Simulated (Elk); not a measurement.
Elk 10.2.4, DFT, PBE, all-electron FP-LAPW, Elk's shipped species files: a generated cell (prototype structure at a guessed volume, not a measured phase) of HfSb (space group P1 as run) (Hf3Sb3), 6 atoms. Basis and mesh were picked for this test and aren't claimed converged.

```
Item                                                      Value
-----------------------------  --------------------------------
cell                           6.13, 6.13, 4.94 Å; 90, 90, 120°
task                                               ground state
xctype                                                       20
swidth                                            0.001 Hartree
k mesh (ngridk)                                           4×4×4
maxscl                                                      100
rgkmax                                              7 (default)
empty states an atom (nempty)                       4 (default)
epspot (Hartree)                                1e-06 (default)
epsengy (Hartree)                              0.0001 (default)
k-points after symmetry                                      64
largest matrix size                                         458
valence states                                               86
```

One run each.

All on 4 threads, 1 BLAS thread. Base settings, kept where nothing else is said: mixtype = 3 (default), mixsdb = 5 (default), broydpm = [0.4, 0.15] (default), tefvit = false (default) (beta0, autolinengy not set). The settings tried:
- broydpm = [0.7, 0.15]
- mixtype = 0, beta0 = 0.1
- broydpm = [0.2, 0.15]
- broydpm = [0.05, 0.15]
- broydpm = [0.4, 0.5]
- mixsdb = 12
- mixsdb = 20
- mixsdb = 3
- mixtype = 1, beta0 = 0.01
- autolinengy = true
- mixtype = 1, beta0 = 0.1
- the base settings
- mixsdb = 2
- broydpm = [0.4, 0.01]
- mixsdb = 8
- broydpm = [0.1, 0.15]
- tefvit = true
- mixtype = 1, beta0 = 0.05 (default)
- mixtype = 0, beta0 = 0.3

### Question
Predict which of these converge in the fewest self-consistent loops.

### Answer
Fewest self-consistent loops, with those close behind: mixsdb = 20 (18); mixsdb = 8 (19); mixsdb = 12 (19); the base settings (20); mixsdb = 3 (21); broydpm = [0.7, 0.15] (21). Most among those that reach the base run's result: mixtype = 0, beta0 = 0.3 (68). No convergence: mixtype = 0, beta0 = 0.1 (without self-consistency in 100 loops); tefvit = true (without self-consistency in 100 loops).

```json
[
 {"setting": "mixsdb = 20", "self-consistent loops": "18", "end": "converged"},
 {"setting": "mixsdb = 8", "self-consistent loops": "19", "end": "converged"},
 {"setting": "mixsdb = 12", "self-consistent loops": "19", "end": "converged"},
 {"setting": "the base settings", "self-consistent loops": "20", "end": "converged"},
 {"setting": "mixsdb = 3", "self-consistent loops": "21", "end": "converged"},
 {"setting": "broydpm = [0.7, 0.15]", "self-consistent loops": "21", "end": "converged"},
 {"setting": "broydpm = [0.2, 0.15]", "self-consistent loops": "22", "end": "converged"},
 {"setting": "autolinengy = true", "self-consistent loops": "22", "end": "converged"},
 {"setting": "mixsdb = 2", "self-consistent loops": "24", "end": "converged"},
 {"setting": "broydpm = [0.4, 0.01]", "self-consistent loops": "24", "end": "converged"},
 {"setting": "broydpm = [0.4, 0.5]", "self-consistent loops": "24", "end": "converged"},
 {"setting": "broydpm = [0.1, 0.15]", "self-consistent loops": "29", "end": "converged"},
 {"setting": "mixtype = 1, beta0 = 0.1", "self-consistent loops": "30", "end": "converged"},
 {"setting": "mixtype = 1, beta0 = 0.05 (default)", "self-consistent loops": "34", "end": "converged"},
 {"setting": "broydpm = [0.05, 0.15]", "self-consistent loops": "39", "end": "converged"},
 {"setting": "mixtype = 1, beta0 = 0.01", "self-consistent loops": "48", "end": "converged"},
 {"setting": "mixtype = 0, beta0 = 0.3", "self-consistent loops": "68", "end": "converged"},
 {"setting": "mixtype = 0, beta0 = 0.1", "self-consistent loops": "100", "end": "not converged"},
 {"setting": "tefvit = true", "self-consistent loops": "100", "end": "not converged"}
]
```

An iteration's cost differs between solvers, so these counts don't give the time.
